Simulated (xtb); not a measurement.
C$_{3}$H$_{7}$Se (SMILES [CH2][Se]CC), doublet, from a rough starting geometry; xtb with GFN2-xTB.

Here is a job for xtb.
```
$ xtb mol.xyz --gfn 2 --uhf 1 --opt vtight --json

# file mol.xyz
11

C      1.97907352    -0.35509981     0.05295479
Se     0.86884193    -0.19398411    -1.37200619
C     -0.54582397     0.57002736    -0.47147302
C     -1.28612887    -0.38327140     0.37755449
H      3.00172348    -0.84463277    -0.08382064
H      1.97045062     0.40466195     0.83367141
H     -0.27304073     1.48631197    -0.00638064
H     -1.29624834     0.91723073    -1.36070827
H     -0.63862785    -0.77832245     1.12674137
H     -2.14625358     0.02428608     0.92000278
H     -1.67607485    -1.30127226    -0.08980896
```

Question: Predict the main parts of the log of this xtb run.

Answer: 
```
   ID    Z sym.   atoms
    1    6 C      1, 3, 4
    2   34 Se     2
    3    1 H      5-11

           -------------------------------------------------
          |                Calculation Setup                |
           -------------------------------------------------

           -------------------------------------------------
          |                 G F N 2 - x T B                 |
           -------------------------------------------------

          ...................................................
          :                      SETUP                      :
          :.................................................:
          :  # basis functions                  29          :
          :  # atomic orbitals                  28          :
          :  # shells                           16          :
          :  # electrons                        25          :
          :  max. iterations                   250          :
          :  Hamiltonian                  GFN2-xTB          :
          :  restarted?                      false          :
          :  GBSA solvation                  false          :
          :  PC potential                    false          :
          :  electronic temp.          300.0000000     K    :
          :  accuracy                    1.0000000          :
          :  -> integral cutoff          0.2500000E+02      :
          :  -> integral neglect         0.1000000E-07      :
          :  -> SCF convergence          0.1000000E-05 Eh   :
          :  -> wf. convergence          0.1000000E-03 e    :
          :  Broyden damping             0.4000000          :
          :  net charge                          0          :
          :  unpaired electrons                  1          :
          ...................................................

 iter      E             dE          RMSdq      gap      omega  full diag
   1    -13.1751212 -0.131751E+02  0.417E+00    3.89       0.0  T
   2    -13.2093887 -0.342675E-01  0.300E+00    3.73       1.0  T
   3    -13.2114904 -0.210167E-02  0.112E+00    3.67       1.0  T
   4    -13.2119793 -0.488947E-03  0.357E-01    3.62       1.0  T
   5    -13.2119790  0.293039E-06  0.148E-01    3.60       1.0  T
   6    -13.2119972 -0.181753E-04  0.688E-02    3.61       1.0  T
   7    -13.2120032 -0.598036E-05  0.514E-02    3.60       1.0  T
   8    -13.2120063 -0.310843E-05  0.146E-02    3.60       2.1  T
   9    -13.2120064 -0.110456E-06  0.217E-03    3.60      13.9  T
  10    -13.2120064 -0.142206E-08  0.981E-04    3.60      30.7  T
  11    -13.2120064 -0.302524E-09  0.221E-04    3.60     136.5  T

   *** convergence criteria satisfied after 11 iterations ***

         :::::::::::::::::::::::::::::::::::::::::::::::::::::
         ::                     SUMMARY                     ::
         :::::::::::::::::::::::::::::::::::::::::::::::::::::
         :: total energy             -13.061757561634 Eh    ::
         :: gradient norm              0.130797379393 Eh/a0 ::
         :: HOMO-LUMO gap              3.604582695996 eV    ::
         ::.................................................::
         :: SCC energy               -13.212001926446 Eh    ::
         :: -> isotropic ES            0.002393333941 Eh    ::
         :: -> anisotropic ES          0.002523148800 Eh    ::
         :: -> anisotropic XC          0.007982022691 Eh    ::
         :: -> dispersion             -0.006141088249 Eh    ::
         :: repulsion energy           0.150244364812 Eh    ::
         :: add. restraining           0.000000000000 Eh    ::
         :: total charge              -0.000000000000 e     ::
         :::::::::::::::::::::::::::::::::::::::::::::::::::::

      -----------------------------------------------------------
     |                   =====================                   |
     |                        A N C O P T                        |
     |                   =====================                   |
     |               Approximate Normal Coordinate               |
     |                Rational Function Optimizer                |
      -----------------------------------------------------------
      -----------------------------------------------------------
     |                   =====================                   |
     |                        A N C O P T                        |
     |                   =====================                   |
     |               Approximate Normal Coordinate               |
     |                Rational Function Optimizer                |
      -----------------------------------------------------------

          ...................................................
          :                      SETUP                      :
          :.................................................:
          :   optimization level         verytight          :
          :   max. optcycles                   220          :
          :   ANC micro-cycles                  20          :
          :   degrees of freedom                27          :
          :.................................................:
          :   RF solver                   davidson          :
          :   write xtbopt.log                true          :
          :   linear?                        false          :
          :   energy convergence         0.1000000E-06 Eh   :
          :   grad. convergence          0.2000000E-03 Eh/α :
          :   maxmium RF displ.          1.0000000          :
          :   Hlow (freq-cutoff)         0.1000000E-01      :
          :   Hmax (freq-cutoff)         5.0000000          :
          :   S6 in model hess.         20.0000000          :
          ...................................................

generating ANC from exact Hessian ...
Using Lindh-Hessian (1995)
 Shifting diagonal of input Hessian by    7.9732356943928995E-003
 Lowest  eigenvalues of input Hessian
    0.000000    0.000000    0.000000    0.000000    0.000000    0.000000
[...]
 * total energy  :   -13.0617576 Eh     change       -0.1603340E-10 Eh
 * total energy  :   -13.0785949 Eh     change       -0.1683734E-01 Eh
 * total energy  :   -13.0814713 Eh     change       -0.2876422E-02 Eh
 * total energy  :   -13.0818243 Eh     change       -0.3529669E-03 Eh
 * total energy  :   -13.0818817 Eh     change       -0.5746123E-04 Eh
 * total energy  :   -13.0818962 Eh     change       -0.1448672E-04 Eh
 * total energy  :   -13.0818989 Eh     change       -0.2659755E-05 Eh
 * total energy  :   -13.0818997 Eh     change       -0.7851576E-06 Eh
 * total energy  :   -13.0819001 Eh     change       -0.3801829E-06 Eh
 * total energy  :   -13.0819004 Eh     change       -0.3714205E-06 Eh
 * total energy  :   -13.0819007 Eh     change       -0.2910690E-06 Eh
 * total energy  :   -13.0819009 Eh     change       -0.1466446E-06 Eh
 * total energy  :   -13.0819009 Eh     change       -0.7163095E-07 Eh
   *** GEOMETRY OPTIMIZATION CONVERGED AFTER 13 ITERATIONS ***
[...]
         :: total energy             -13.081900941088 Eh    ::
         :: gradient norm              0.000040782359 Eh/a0 ::
         :: HOMO-LUMO gap              3.046948921387 eV    ::
         ::.................................................::
         :: SCC energy               -13.234325331715 Eh    ::
         :: -> isotropic ES            0.002734955889 Eh    ::
         :: -> anisotropic ES          0.001946046868 Eh    ::
         :: -> anisotropic XC          0.008245924559 Eh    ::
         :: -> dispersion             -0.006059248096 Eh    ::
         :: repulsion energy           0.152424390626 Eh    ::
         :: add. restraining           0.000000000000 Eh    ::
         :: total charge               0.000000000000 e     ::
         :::::::::::::::::::::::::::::::::::::::::::::::::::::

           -------------------------------------------------
          |                Property Printout                |
           -------------------------------------------------

    * Orbital Energies and Occupations

         #    Occupation            Energy/Eh            Energy/eV
      -------------------------------------------------------------
         1        2.0000           -0.7464839             -20.3129
         2        2.0000           -0.6257354             -17.0271
         3        2.0000           -0.5806914             -15.8014
         4        2.0000           -0.5592264             -15.2173
         5        2.0000           -0.5210900             -14.1796
         6        2.0000           -0.5061859             -13.7740
         7        2.0000           -0.4876091             -13.2685
         8        2.0000           -0.4724840             -12.8569
         9        2.0000           -0.4605756             -12.5329
        10        2.0000           -0.4433867             -12.0652
        11        2.0000           -0.4292236             -11.6798
        12        2.0000           -0.3937020             -10.7132
        13        1.0000           -0.3092471              -8.4150 (HOMO)
        14                         -0.1972738              -5.3681 (LUMO)
        15                         -0.1153637              -3.1392
        16                          0.0265085               0.7213
        17                          0.0774276               2.1069
        18                          0.0928794               2.5274
        19                          0.1301369               3.5412
        20                          0.1479589               4.0262
        21                          0.1717895               4.6746
        22                          0.1833102               4.9881
        23                          0.1876869               5.1072
        24                          0.2337530               6.3607
       ...                                ...                  ...
        28                          0.7674898              20.8845
      -------------------------------------------------------------
                  HL-Gap            0.1119733 Eh            3.0469 eV
             Fermi-level           -0.3023675 Eh           -8.2278 eV

     #   Z          covCN         q      C6AA      α(0)
     1   6 C        2.830    -0.106    30.676     9.076
     2  34 Se       1.972    -0.114   239.557    26.970
     3   6 C        3.788    -0.020    20.953     6.519
     4   6 C        3.780    -0.101    22.451     6.750
     5   1 H        0.926     0.047     2.354     2.399
     6   1 H        0.926     0.045     2.380     2.413
     7   1 H        0.925     0.052     2.299     2.371
     8   1 H        0.925     0.049     2.327     2.386
     9   1 H        0.925     0.056     2.249     2.345
    10   1 H        0.925     0.044     2.400     2.423
    11   1 H        0.925     0.048     2.340     2.392

 Mol. C6AA /au·bohr⁶  :       1674.252717
 Mol. C8AA /au·bohr⁸  :      60974.933110
 Mol. α(0) /au        :         66.043709

Wiberg/Mayer (AO) data.
largest (>0.10) Wiberg bond orders for each atom

 ---------------------------------------------------------------------------
     #   Z sym  total        # sym  WBO       # sym  WBO       # sym  WBO
 ---------------------------------------------------------------------------
     1   6 C    3.534 --     2 Se   1.573     5 H    0.963     6 H    0.961
     2  34 Se   2.717 --     1 C    1.573     3 C    1.002
     3   6 C    3.986 --     4 C    1.024     2 Se   1.002     8 H    0.966
                             7 H    0.961
     4   6 C    3.994 --     3 C    1.024    11 H    0.984     9 H    0.981
                            10 H    0.977
     5   1 H    0.998 --     1 C    0.963
     6   1 H    0.998 --     1 C    0.961
     7   1 H    0.997 --     3 C    0.961
     8   1 H    0.998 --     3 C    0.966
     9   1 H    0.997 --     4 C    0.981
    10   1 H    0.998 --     4 C    0.977
    11   1 H    0.998 --     4 C    0.984
 ---------------------------------------------------------------------------

Topologies differ in total number of bonds
Writing topology from bond orders to xtbtopo.mol

molecular dipole:
                 x           y           z       tot (Debye)
 q only:       -0.447       0.163       0.356
   full:       -0.544       0.385       0.423       2.007
molecular quadrupole (traceless):
                xx          xy          yy          xz          yz          zz
 q only:        0.699       0.055       0.383       1.174      -0.427      -1.082
  q+dip:        1.190       0.339       0.440       2.558       0.004      -1.630
   full:        1.687       0.207       0.287       1.963      -0.145      -1.975

optimized geometry written to: xtbopt.xyz

           -------------------------------------------------
          | TOTAL ENERGY              -13.081900941088 Eh   |
          | GRADIENT NORM               0.000040782359 Eh/α |
          | HOMO-LUMO GAP               3.046948921387 eV   |
           -------------------------------------------------
```
